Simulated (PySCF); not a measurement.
Gas-phase reaction: 2 AlF2 + 5 AlHCl2 = 2 AlH2Cl + 4 AlCl2F + AlH

Computed with PySCF (xtb for GFN2) and rigid-rotor harmonic-oscillator thermochemistry at 1 bar. † marks an energy on the PBE0/def2-TZVP geometry and frequencies; other levels use their own. MP2 and CCSD(T) freeze the core. 6-31G* has spherical d functions here. Open shells (unrestricted): AlF2 (multiplicity 2); the rest are closed-shell singlets. GFN2 has no spin-polarisation term. B3LYP is the form with VWN-RPA correlation. AlHCl2, AlH2Cl: computed as isolated molecules; such fragments, hydroxides, amides, oligomers or adducts are transient or little studied in the gas. MP2 isn't extrapolated to the basis-set limit. CCSD(T) isn't extrapolated to the basis-set limit.

```
level               ΔH°(298 K), kJ
------------------  --------------
B3LYP/6-31G*                  -109
B3LYP/def2-TZVP†               -85
BLYP/def2-TZVP†                [?]
CCSD(T)/def2-SVP†              [?]
GFN2-xTB                       [?]
HF/def2-TZVP†                  [?]
MP2/def2-TZVPP†                -80
PBE0/def2-SVP†                 -84
PBE0/def2-TZVP                 -72
ωB97X-V/def2-TZVP†             -99
```

**Question.** Fill in the missing entries.

**Answer.** 
- BLYP/def2-TZVP†, ΔH°(298 K), kJ: -78
- CCSD(T)/def2-SVP†, ΔH°(298 K), kJ: -120
- GFN2-xTB, ΔH°(298 K), kJ: 82
- HF/def2-TZVP†, ΔH°(298 K), kJ: -43
